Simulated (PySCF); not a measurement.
Gas-phase reaction: 2 SnCl2 + 2 CCl3 = 2 SnCl3 + C2Cl4

Computed with PySCF and rigid-rotor harmonic-oscillator thermochemistry at 1 bar. † marks an energy on the PBE0/def2-TZVP geometry and frequencies. MP2 and CCSD(T) freeze the core. Open shells (unrestricted): CCl3 (multiplicity 2), SnCl3 (multiplicity 2); the rest are closed-shell singlets. B3LYP is the form with VWN-RPA correlation. Sn: scalar-relativistic def2 core potential, no spin-orbit coupling. SnCl3: computed as isolated molecules; such fragments, hydroxides, amides, oligomers or adducts are transient or little studied in the gas. MP2 isn't extrapolated to the basis-set limit. CCSD(T) isn't extrapolated to the basis-set limit.

| level | ΔH°(298 K), kJ |
|---|---|
| B3LYP/def2-TZVP† | ? |
| CCSD(T)/def2-SVP† | ? |
| M06-2X/def2-TZVP† | -328 |
| MP2/def2-SVP† | -336 |
| PBE0/def2-QZVP† | -251 |
| PBE0/def2-SVP† | -264 |
| r2SCAN/def2-TZVP† | ? |
| ωB97X-V/def2-TZVP† | ? |

Q: Fill in the missing entries.

A: 
- B3LYP/def2-TZVP†, ΔH°(298 K), kJ: -227
- CCSD(T)/def2-SVP†, ΔH°(298 K), kJ: -293
- r2SCAN/def2-TZVP†, ΔH°(298 K), kJ: -260
- ωB97X-V/def2-TZVP†, ΔH°(298 K), kJ: -263
